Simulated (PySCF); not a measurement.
Gas-phase reaction: 3 SnH2F2 + 3 SnCl4 ⇌ 4 SnHCl3 + 2 SnHF3

Method: PySCF energies plus ideal-gas RRHO corrections (1 bar). † marks an energy on the PBE0/def2-TZVP geometry and frequencies; other levels use their own. MP2 freezes the core. All species are closed-shell singlets. Sn: scalar-relativistic def2 core potential, no spin-orbit coupling. SnH2F2, SnHCl3, SnHF3: computed as isolated molecules; such fragments, hydroxides, amides, oligomers or adducts are transient or little studied in the gas. MP2 isn't extrapolated to the basis-set limit.

PBE0/def2-SVP† gives ΔH°(298 K) = -24 kJ.

Task: What do PBE0/def2-TZVP, ωB97X-V/def2-TZVP†, MP2/def2-TZVPP† give?

Result: PBE0/def2-TZVP: -28 kJ; ωB97X-V/def2-TZVP†: -24 kJ; MP2/def2-TZVPP†: -20 kJ. For scale, ΔH°(298 K) is -24 kJ at this level, -23 kJ at ωB97M-V/def2-TZVP†, and runs from -35 to 35 kJ over the 18 levels computed.
